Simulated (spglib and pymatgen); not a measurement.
```cif
data_Al8Lu8
_chemical_formula_sum 'Lu8 Al8'
_space_group_name_H-M_alt 'Pbcm'
_space_group_IT_number 57
_space_group_name_Hall '-P 2c 2b'
_cell_length_a 5.71793
_cell_length_b 11.13313
_cell_length_c 5.49251
_cell_angle_alpha 90.000
_cell_angle_beta 90.000
_cell_angle_gamma 90.000
loop_
_atom_site_label
_atom_site_type_symbol
_atom_site_symmetry_multiplicity
_atom_site_Wyckoff_symbol
_atom_site_fract_x
_atom_site_fract_y
_atom_site_fract_z
_atom_site_occupancy
Lu1 Lu 4 d 0.39549 0.16929 0.25000 1
Lu2 Lu 4 d 0.15869 0.48261 0.25000 1
Al1 Al 4 c 0.07062 0.75000 0.00000 1
Al2 Al 4 d 0.65656 0.40361 0.25000 1
```

**Question.** Compute the powder pattern for neutron radiation (λ = 1.5401 Å).

**Answer.** Simulated powder pattern, neutron, λ = 1.5401 Å (kinematic, ideal powder, no thermal factors, coherent scattering alone; the 30 strongest lines at most, above 1 %, up to 2θ = 90°):

| 2θ (°) | d (Å) | I/Imax (%) | hkl |
|---|---|---|---|
| 27.61 | 3.227 | 16 | (121) |
| 32.29 | 2.769 | 15 | (210) |
| 32.57 | 2.746 | 40 | (002) |
| 33.04 | 2.708 | 89 | (131) |
| 35.25 | 2.543 | 14 | (220) |
| 35.84 | 2.503 | 37 | (140) |
| 36.14 | 2.483 | 45 | (041) |
| 36.25 | 2.476 | 15 | (102) |
| 36.29 | 2.473 | 100 | (211) |
| 36.44 | 2.463 | 20 | (022) |
| 39.75 | 2.265 | 18 | (230) |
| 39.81 | 2.262 | 46 | (122) |
| 56.76 | 1.620 | 18 | (331) |
| 58.41 | 1.578 | 33 | (133) |
| 59.55 | 1.551 | 22 | (312) |
| 60.11 | 1.537 | 24 | (062) |
| 60.34 | 1.532 | 20 | (170) |
| 60.46 | 1.530 | 19 | (043) |
| 60.56 | 1.527 | 42 | (213) |
| 62.71 | 1.480 | 38 | (252) |
| 68.22 | 1.373 | 26 | (004) |
| 68.24 | 1.373 | 14 | (411)+(153) |
| 68.70 | 1.365 | 27 | (342) |
| 70.27 | 1.338 | 19 | (172) |
| 71.82 | 1.313 | 19 | (181) |
| 72.89 | 1.296 | 13 | (431) |
| 74.79 | 1.268 | 16 | (402) |
| 76.87 | 1.239 | 17 | (441) |
| 79.53 | 1.204 | 21 | (144) |
| 88.75 | 1.101 | 20 | (381) |

Structure: Materials Project mp-16507, relaxed with DFT. (spglib and pymatgen; tolerance 0.01 Å.)
